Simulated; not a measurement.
## GaAs1-xPx: energy of mixing

What does it cost to mix the two end members?

Calculated with an electronic-structure code, PBEsol, PAW files of the set soft_1, cutoff 600 eV, Fermi–Dirac smearing 0.02 eV, k-mesh 4×4×4, no spin polarisation, no spin-orbit coupling.

Each composition is one ordered cell of the zinc blende structure with 8 sites to fill (x is the share of P on the As sites), chosen so that its near-neighbour pairs are as close to random as the cell allows, with cell and atoms relaxed. The cell at x = 0.25: a = 7.9243 Å, b = 7.9243 Å, c = 7.9229 Å, α = 60.01°, β = 60.01°, γ = 60.00°.

```csv
x,formula,space group,mixing energy for each mixed site (meV)
0,GaAs,F-43m,0.0
0.25,Ga4As3P,Amm2,13.4
0.375,Ga8As5P3,R3m,17.3
0.5,Ga2AsP,Ima2,17.5
0.625,Ga8As3P5,R3m,17.5
0.75,Ga4AsP3,Amm2,13.7
0.875,Ga8AsP7,F-43m,8.0
1,GaP,F-43m,0.0
```

**Question.** Fit the trend and give the value at x = 0.125, a row left out above.

The law is y = (1 − x) y0 + x y1 − b x(1 − x). With w = x(1 − x) and δ the distance of each inner row from the straight line, b = −Σδw/Σw².

```
    x       w     δ
 0.25  0.1875  13.4
0.375  0.2344  17.3
  0.5  0.2500  17.5
0.625  0.2344  17.5
 0.75  0.1875  13.7
0.875  0.1094   8.0
```

Σδw = 18.49 and Σw² = 0.2546, so b = −73 meV. At x = 0.125 the law gives 7.9 meV. The run itself gives 7.6 meV, so the estimate misses by 0.3 meV; the fitted rows themselves lie up to 0.7 meV off the law.

The interaction parameter of a regular solution is Ω = −b = 73 meV for each mixed site. It is positive, and Ω/2k_B = 421 K is the top of the miscibility gap in that model, a rough figure that leaves out vibrations, ordering and substrate strain.

One small ordered cell stands for each composition, so a random alloy may differ.

Measured cost of this study's runs, whether or not they are used above (cell relaxation and bands, PBEsol, 16 atoms, k-mesh 4×4×4, cutoff 600 eV), on shared hosts:

| formula | hardware | wall time |
| --- | --- | --- |
| GaAs | 4 threads of Arm Neoverse V1 | 2.2 min |
| Ga8As7P | 4 threads of Intel Xeon Platinum 8375C at 2.90GHz (Ice Lake) | 78 s |
| Ga4As3P | 4 threads of Arm Neoverse V1 | 4.9 min |
| Ga8As5P3 | 4 threads of Arm Neoverse V1 | 3.6 min |
| Ga2AsP | 4 threads of AMD EPYC 7B13 (Zen 3) | 2.8 min |
| Ga8As3P5 | 4 threads of Arm Neoverse V1 | 3.2 min |
| Ga4AsP3 | 4 threads of Arm Neoverse V2 | 4 min |
| Ga8AsP7 | 4 threads of AMD EPYC 9B14 (Zen 4) | 51 s |
| GaP | 4 threads of Arm Neoverse V1 | 69 s |

[Logs are printed without paths, hosts, clocks, repeated set-up lines and the standing remarks that a program may print on its own settings, such as how far it seeks lower states.]
